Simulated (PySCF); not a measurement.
PySCF input (TPSSh/def2-TZVPD):

```python
from pyscf import gto, scf, dft

mol = gto.M(
    atom='''
    Al    0.08743083    0.01634629    0.06463959
    H    -0.35206385   -1.45883506   -0.37059039
    H    -0.78453698    1.24633333   -0.46972425
    ''',
    basis='def2-tzvpd',
    charge=0,
    spin=1,
    verbose=4,
)

mf = dft.UKS(mol, xc='tpssh').density_fit(auxbasis='def2-universal-jkfit')
mf.grids.level = 3
mf.conv_tol = 1e-9
mf.max_cycle = 100
mf.max_memory = 1500
mf.kernel()
if not mf.converged:
    mf = mf.newton()
    mf.kernel(mf.make_rdm1())
for _ in range(2):
    mo, _, stable, _ = mf.stability(return_status=True)
    if stable:
        break
    mf.kernel(mf.make_rdm1(mo, mf.mo_occ))
mf.analyze()
```

Output:

```
PySCF version 2.14.0

[INPUT] verbose = 4
[INPUT] num. atoms = 3
[INPUT] num. electrons = 15
[INPUT] charge = 0
[INPUT] spin (= nelec alpha-beta = 2S) = 1
[INPUT] symmetry False subgroup None
[INPUT] Mole.unit = angstrom
[INPUT] Symbol           X                Y                Z      unit          X                Y                Z       unit  Magmom
[INPUT]  1 Al     0.087430830000   0.016346290000   0.064639590000 AA    0.165220323543   0.030890011253   0.122151121904 Bohr   0.0
[INPUT]  2 H     -0.352063850000  -1.458835060000  -0.370590390000 AA   -0.665304254860  -2.756798724313  -0.700314341496 Bohr   0.0
[INPUT]  3 H     -0.784536980000   1.246333330000  -0.469724250000 AA   -1.482560026793   2.355228653617  -0.887650186567 Bohr   0.0

nuclear repulsion = 8.79428333014511
number of shells = 25
number of NR pGTOs = 91
number of NR cGTOs = 61
basis = def2-tzvpd
ecp = {}

******** <class 'pyscf.df.df_jk.DFUKS'> ********
method = DFUKS
initial guess = minao
damping factor = 0
level_shift factor = 0
DIIS = <class 'pyscf.scf.diis.CDIIS'>
diis_start_cycle = 1
diis_space = 8
diis_damp = 0
SCF conv_tol = 1e-09
SCF conv_tol_grad = None
SCF max_cycles = 100
direct_scf = False
number electrons alpha = 8  beta = 7
XC library pyscf.dft.libxc version 7.1.2
    S. Lehtola, C. Steigemann, M. J. T. Oliveira, and M. A. L. Marques,  SoftwareX 7, 1–5 (2018)
XC functionals = tpssh
    V. N. Staroverov, G. E. Scuseria, J. Tao, and J. P. Perdew,  J. Chem. Phys. 119, 12129 (2003)
radial grids:
    Treutler-Ahlrichs [JCP 102, 346 (1995); DOI:10.1063/1.469408] (M4) radial grids

becke partition: Becke, JCP 88, 2547 (1988); DOI:10.1063/1.454033
pruning grids: <function nwchem_prune>
grids dens level: 3
symmetrized grids: False
atomic radii adjust function: <function treutler_atomic_radii_adjust>
small_rho_cutoff = 0
Set gradient conv threshold to 3.16228e-05
tot grids = 38800
******** <class 'pyscf.df.df.DF'> ********
auxbasis = def2-universal-jkfit
init E= -243.411913423935
  alpha nocc = 8  HOMO = -0.14842427676373  LUMO = -0.0905361325611587
  beta  nocc = 7  HOMO = -0.324912996026264  LUMO = -0.148424276763727

WARN: HOMO -0.14842427676373 >= LUMO -0.148424276763727

cycle= 1 E= -243.57225122484  delta_E= -0.16  |g|= 0.127  |ddm|= 0.901
  alpha nocc = 8  HOMO = -0.197051498079963  LUMO = -0.0738611222013468
[...]
  beta  nocc = 7  HOMO = -0.287658710693504  LUMO = -0.109400600126413
  HOMO = -0.190052045517  LUMO = -0.109400600126  gap/eV = 2.19464
Extra cycle  E= -243.584537173867  delta_E= -2.61e-11  |g|= 2.72e-06  |ddm|= 1.27e-05
converged SCF energy = -243.584537173867  <S^2> = 0.75188736  2S+1 = 2.0018865
uhf_internal: lowest eigs of H = [0.1309645  0.28731402 0.3098003 ]
<class 'pyscf.df.df_jk.DFUKS'> wavefunction is stable in the internal stability analysis
**** SCF Summaries ****
Total Energy =                        -243.584537173866579
Nuclear Repulsion Energy =               8.794283330145108
One-electron Energy =                 -355.493736054687190
Two-electron Energy =                  103.114915550675491
Two-electron Coulomb Energy =          122.483825449417736
DFT Exchange-Correlation Energy =      -19.368909898742249
HOMO-LUMO gap [eV] =                     2.194637613587521
**** MO energy ****
                             alpha | beta                alpha | beta
MO #1   energy= -55.9158354281948  | -55.9134029049652  occ= 1 | 1
MO #2   energy= -4.08935417772037  | -4.08605643132533  occ= 1 | 1
MO #3   energy= -2.63720815160823  | -2.63500815803834  occ= 1 | 1
MO #4   energy= -2.63218416563137  | -2.62529302946118  occ= 1 | 1
MO #5   energy= -2.62717895787021  | -2.62525768289986  occ= 1 | 1
MO #6   energy= -0.397975912856724 | -0.379188924072325 occ= 1 | 1
MO #7   energy= -0.30110100039516  | -0.287658710693504 occ= 1 | 1
MO #8   energy= -0.190052045516754 | -0.109400600126413 occ= 1 | 0
MO #9   energy= -0.0880999219436589 | -0.0684602361117488 occ= 0 | 0
MO #10  energy= 0.00986210695033485 | 0.0206056639156333 occ= 0 | 0
MO #11  energy= 0.022649739152444  | 0.0348941590940957 occ= 0 | 0
MO #12  energy= 0.0274098382694877 | 0.0449822571328404 occ= 0 | 0
MO #13  energy= 0.0584268330345377 | 0.065108092425339  occ= 0 | 0
MO #14  energy= 0.0588835746787966 | 0.0694687428033151 occ= 0 | 0
MO #15  energy= 0.0596895029872019 | 0.0729166007864022 occ= 0 | 0
MO #16  energy= 0.0876642481843213 | 0.0913583411580046 occ= 0 | 0
MO #17  energy= 0.10454962040588   | 0.121522530157035  occ= 0 | 0
MO #18  energy= 0.133599729343079  | 0.142412082102716  occ= 0 | 0
MO #19  energy= 0.144647828025619  | 0.167388566098822  occ= 0 | 0
MO #20  energy= 0.188240095017022  | 0.196333326074624  occ= 0 | 0
MO #21  energy= 0.199071940059836  | 0.205311121207346  occ= 0 | 0
MO #22  energy= 0.201155619277289  | 0.20953840840762   occ= 0 | 0
MO #23  energy= 0.21214817272333   | 0.242360172289263  occ= 0 | 0
MO #24  energy= 0.23268124654764   | 0.24268240900313   occ= 0 | 0
MO #25  energy= 0.235725979532748  | 0.255033102066191  occ= 0 | 0
MO #26  energy= 0.284186864697364  | 0.289372595511468  occ= 0 | 0
MO #27  energy= 0.286677790848286  | 0.297632149830604  occ= 0 | 0
MO #28  energy= 0.287830508518287  | 0.298866884423804  occ= 0 | 0
MO #29  energy= 0.292966792426008  | 0.305133407145819  occ= 0 | 0
MO #30  energy= 0.365586702299145  | 0.366878512337548  occ= 0 | 0
MO #31  energy= 0.454131080138421  | 0.465109049809265  occ= 0 | 0
MO #32  energy= 0.46019976462465   | 0.469612703935203  occ= 0 | 0
MO #33  energy= 0.511671910621057  | 0.520492093343252  occ= 0 | 0
MO #34  energy= 0.546230500551902  | 0.558336568583542  occ= 0 | 0
MO #35  energy= 0.730596468687834  | 0.733926445595495  occ= 0 | 0
MO #36  energy= 0.743781562333503  | 0.751980221790969  occ= 0 | 0
MO #37  energy= 0.763943894364491  | 0.77119427603234   occ= 0 | 0
MO #38  energy= 0.775978095526229  | 0.791130211110058  occ= 0 | 0
MO #39  energy= 0.79571455294658   | 0.804354020372177  occ= 0 | 0
MO #40  energy= 0.802438835794795  | 0.817679748634573  occ= 0 | 0
MO #41  energy= 0.829189999507845  | 0.842609966424973  occ= 0 | 0
MO #42  energy= 0.836027544201482  | 0.858414629849063  occ= 0 | 0
MO #43  energy= 0.850129652956676  | 0.866695662129448  occ= 0 | 0
MO #44  energy= 0.855100546651917  | 0.870084344252981  occ= 0 | 0
MO #45  energy= 0.915154187640859  | 0.931943467092193  occ= 0 | 0
MO #46  energy= 1.03314054180626   | 1.04131650710398   occ= 0 | 0
MO #47  energy= 1.73490274780917   | 1.76008904702011   occ= 0 | 0
MO #48  energy= 1.7535915023154    | 1.7693567165999    occ= 0 | 0
MO #49  energy= 1.8642029976714    | 1.88672011945599   occ= 0 | 0
MO #50  energy= 1.91784240769771   | 1.92940205117448   occ= 0 | 0
MO #51  energy= 1.9963861103105    | 1.99975243841812   occ= 0 | 0
MO #52  energy= 2.00289327330948   | 2.0217615171874    occ= 0 | 0
MO #53  energy= 2.08652128744946   | 2.09993545142468   occ= 0 | 0
MO #54  energy= 2.22930836533474   | 2.25269097769993   occ= 0 | 0
MO #55  energy= 2.3726003728573    | 2.39253679037135   occ= 0 | 0
MO #56  energy= 2.86800367454642   | 2.90298506395037   occ= 0 | 0
MO #57  energy= 2.94277198655761   | 2.97557440242046   occ= 0 | 0
MO #58  energy= 7.03086016655487   | 7.03836018116456   occ= 0 | 0
MO #59  energy= 9.12222923450289   | 9.12263547188669   occ= 0 | 0
MO #60  energy= 9.28379472555523   | 9.28293202984983   occ= 0 | 0
MO #61  energy= 9.37464983196248   | 9.38075061812399   occ= 0 | 0

To work with the spin densities directly, `use mulliken_meta_spin()` only printing them here.

 ** Mulliken spin pop alpha/beta on meta-lowdin orthogonal AOs **
 ** Mulliken Spin Density (per AO)  **
spin_pop of  0 Al 1s        0.00000
spin_pop of  0 Al 2s        0.00009
spin_pop of  0 Al 3s        0.25451
spin_pop of  0 Al 4s        0.00296
spin_pop of  0 Al 5s        0.00004
spin_pop of  0 Al 6s        0.00003
spin_pop of  0 Al 2px       0.00001
spin_pop of  0 Al 2py      -0.00001
spin_pop of  0 Al 2pz      -0.00000
spin_pop of  0 Al 3px       0.39177
spin_pop of  0 Al 3py      -0.00112
spin_pop of  0 Al 3pz       0.21433
spin_pop of  0 Al 4px      -0.00032
spin_pop of  0 Al 4py      -0.00011
spin_pop of  0 Al 4pz      -0.00017
spin_pop of  0 Al 5px      -0.00009
spin_pop of  0 Al 5py       0.00001
spin_pop of  0 Al 5pz      -0.00005
spin_pop of  0 Al 6px       0.00000
spin_pop of  0 Al 6py      -0.00001
spin_pop of  0 Al 6pz       0.00000
spin_pop of  0 Al 3dxy     -0.00025
spin_pop of  0 Al 3dyz     -0.00033
spin_pop of  0 Al 3dz^2     0.00112
spin_pop of  0 Al 3dxz      0.00050
spin_pop of  0 Al 3dx2-y2    0.00346
spin_pop of  0 Al 4dxy     -0.00003
spin_pop of  0 Al 4dyz     -0.00002
spin_pop of  0 Al 4dz^2     0.00001
spin_pop of  0 Al 4dxz      0.00000
spin_pop of  0 Al 4dx2-y2    0.00001
spin_pop of  0 Al 5dxy     -0.00003
spin_pop of  0 Al 5dyz     -0.00001
spin_pop of  0 Al 5dz^2    -0.00002
spin_pop of  0 Al 5dxz      0.00002
spin_pop of  0 Al 5dx2-y2   -0.00008
spin_pop of  0 Al 4f-3      0.00001
spin_pop of  0 Al 4f-2     -0.00009
[...]
```
